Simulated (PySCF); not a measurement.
C2HF4, SMILES F[C](F)C(F)F (connectivity only; charge and spin as stated), charge +1, multiplicity 1.

The structure is a stationary point at B3LYP-D3(BJ)/def2-SVP. The spin state was assumed, not searched. The isomer is the one that the SMILES or the coordinates give; other isomers of the formula were not compared. Other conformers were not sampled.

Level of theory: B3LYP-D3(BJ)/def2-SVP in PySCF.

No scaling factor is applied to the harmonic values.

Problem. Estimate the vibrational spectrum. (Estimate from the structure and the level; the computed values follow.)

Solution. 
| mode | ν (cm⁻¹) | IR (km/mol) | moving atoms (share of kinetic energy) |
|---|---|---|---|
| 1 | 33 | 1.0 | F 97 % |
| 2 | 205 | 5.1 | F 95 % |
| 3 | 274 | 13.2 | F 73 %, C 23 % |
| 4 | 428 | 20.8 | F 48 %, C 44 % |
| 5 | 489 | 0.0 | F 80 %, C 18 % |
| 6 | 578 | 25.5 | F 77 %, C 19 % |
| 7 | 759 | 13.1 | F 71 %, C 27 % |
| 8 | 874 | 24.2 | C 79 %, F 17 % |
| 9 | 1179 | 99.9 | C 49 %, F 41 %, H 11 % |
| 10 | 1237 | 133.7 | H 36 %, C 34 %, F 30 % |
| 11 | 1336 | 62.5 | H 70 %, C 26 % |
| 12 | 1376 | 63.6 | H 57 %, C 38 % |
| 13 | 1509 | 128.7 | C 67 %, F 30 % |
| 14 | 1640 | 351.9 | C 73 %, F 27 % |
| 15 | 2979 | 35.4 | H 92 % |
